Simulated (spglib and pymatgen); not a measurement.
The cell below is in an arbitrary setting: basis, origin, orientation and order of atoms are not standard.

```xyz
10
Lattice="3.5037 -11.9411 -6.6752 -6.5292 10.9017 1.6895 -3.7269 6.2469 -6.0790" Properties=species:S:1:pos:R:3 pbc="T T T"
Cl     1.0587    -7.1771    -7.9463
Cl    -5.8082     7.2326    -6.7832
Cl    -6.2732     4.9634    -9.5472
Cl    -6.0533     7.7433    -3.2217
Cl    -2.4484     1.8498    -7.6999
Cl    -2.9134    -0.4194   -10.4639
Cs    -2.1655    -1.7936    -7.1120
Cs    -2.8291     2.3599    -4.0560
Ti    -4.2491     6.2536    -2.2464
Ti     0.7673    -5.1677    -6.4288
```

### Question
Reduce this cell to its standard setting and name the space group.

### Answer
Hexagonal, point group 6/mmm, Pearson symbol hP10; the primitive cell holds 10 atoms. Sites, in one of the equivalent choices of origin:

Space group P6₃/mmc (No. 194); a = b = 7.401 Å, c = 5.924 Å, α = β = 90.00°, γ = 120.00°

```
atom  site  symmetry       x       y       z
----  ----  --------  ------  ------  ------
Cs      2d      -6m2  0.6667  0.3333  0.2500
Ti      2a      -3m.  0.0000  0.0000  0.0000
Cl      6h       mm2  0.1605  0.3210  0.2500
```

The structure is the DFT-relaxed one (GGA, GGA+U or r2SCAN) of Materials Project entry mp-28283. (spglib and pymatgen; tolerance 0.01 Å.)
